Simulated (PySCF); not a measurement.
Gas-phase reaction: trisilylamine + 3 N2H2 = 2 N2 + 3 H3SiNH2

Computed with PySCF and rigid-rotor harmonic-oscillator thermochemistry at 1 bar. † marks an energy on the PBE0/def2-TZVP geometry and frequencies; other levels use their own. CCSD(T) freezes the core. 6-31G* has spherical d functions here. All species are closed-shell singlets. B3LYP is the form with VWN-RPA correlation. H3SiNH2: computed as isolated molecules; such fragments, hydroxides, amides, oligomers or adducts are transient or little studied in the gas. CCSD(T) isn't extrapolated to the basis-set limit. The harmonic model lacks anharmonicity and excited electronic states, which grow with temperature; levels with a mode under 35 cm⁻¹ are left out. Internal rotation in trisilylamine, H3SiNH2 is treated as a harmonic vibration of one conformer, which makes the entropy rough.

| level | ΔE electronic, kJ | ΔH°(298 K), kJ | ΔS°(298 K), J/K | ΔG°(1200 K), kJ |
|---|---|---|---|---|
| B3LYP/6-31G* | -601 | -610 | 148 | -799 |
| CCSD(T)/def2-SVP† | -632 | -643 | 155 | -841 |
| PBE/def2-SVP | -570 | -577 | 140 | -755 |
| PBE/def2-TZVP† | -594 | -605 | 155 | -803 |
| PBE0/def2-SVP† | -590 | -601 | 155 | -799 |
| PBE0/def2-TZVP | -618 | -629 | 155 | -827 |
| LDA/def2-TZVP† | -549 | -560 | 155 | -758 |
| ωB97X-V/def2-TZVP† | -630 | -641 | 155 | -839 |
ΔH° is lowest at CCSD(T)/def2-SVP† and highest at LDA/def2-TZVP†. No reference value is set beside these.
